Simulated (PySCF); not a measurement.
Gas-phase reaction: 2 Ga(CH3)2NH2 + C4H10 (isobutane) + 2 CH3 ⇌ 2 Ga(CH3)3 + 2 (CH3)2NH

Method: PySCF energies plus ideal-gas RRHO corrections (1 bar). † marks an energy on the PBE0/def2-TZVP geometry and frequencies. MP2 and CCSD(T) freeze the core. Open shells (unrestricted): CH3 (multiplicity 2); the rest are closed-shell singlets. B3LYP is the form with VWN-RPA correlation. Ga: all electrons, no relativistic terms. Methyl groups turn as free rotors in Ga(CH3)2NH2, Ga(CH3)3. Ga(CH3)2NH2: computed as isolated molecules; such fragments, hydroxides, amides, oligomers or adducts are transient or little studied in the gas. MP2 isn't extrapolated to the basis-set limit; its ΔH°(298 K) is -110.7 kJ in def2-SVP and -114.1 kJ in def2-TZVPP. CCSD(T) isn't extrapolated to the basis-set limit. The harmonic model lacks anharmonicity and excited electronic states, which grow with temperature; levels with a mode under 35 cm⁻¹ are left out. Internal rotation in C4H10 (isobutane), (CH3)2NH is treated as a harmonic vibration of one conformer, which makes the entropy rough.

ΔH° and ΔS° at 298 K: B3LYP/def2-TZVP† -113 kJ, -139 J/K; CCSD(T)/def2-SVP† -108 kJ, -139 J/K; MP2/def2-SVP† -111 kJ, -139 J/K.

With the heat capacities included, give log10 K (1 bar) at 500, 800, 1200, 1800, 2500 K from B3LYP/def2-TZVP†, CCSD(T)/def2-SVP†, MP2/def2-SVP†.


| T (K) | B3LYP/def2-TZVP† | CCSD(T)/def2-SVP† | MP2/def2-SVP† |
|---|---|---|---|
| 500 | 4.3 | 3.8 | 4.1 |
| 800 | -0.5 | -0.8 | -0.6 |
| 1200 | -3.3 | -3.5 | -3.3 |
| 1800 | -5.1 | -5.2 | -5.1 |
| 2500 | -6.1 | -6.2 | -6.1 |
